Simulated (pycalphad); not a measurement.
# Freezing of Li-Al alloys with rising Al

Source of the numbers: pycalphad with the COST 507 light-alloy database (1999); pressure 1 atm. These are 1990s assessments: newer ones move some temperatures and phases. Amounts are mole fractions of atoms.

Scheil-Gulliver runs (no diffusion in the solid, steps of 4 K) beside full equilibrium.

```csv
alloy,liquidus (°C),"Scheil, half solid (°C)","Scheil, 80 % solid (°C)","Scheil, invariant end (°C)",liquid left at that end,equilibrium solidus (°C)
Li-16.5Al (at.%),449,at the invariant end,at the invariant end,175,0.56,175
Li-33Al (at.%),635,503,at the invariant end,175,0.23,334
Li-66Al (at.%),…,…,at the invariant end,…,…,…
```

Q: Complete the blanks.

A: 
- Li-66Al (at.%), liquidus (°C): 655
- Li-66Al (at.%), Scheil, half solid (°C): at the invariant end
- Li-66Al (at.%), Scheil, invariant end (°C): 596
- Li-66Al (at.%), liquid left at that end: 0.60
- Li-66Al (at.%), equilibrium solidus (°C): 596
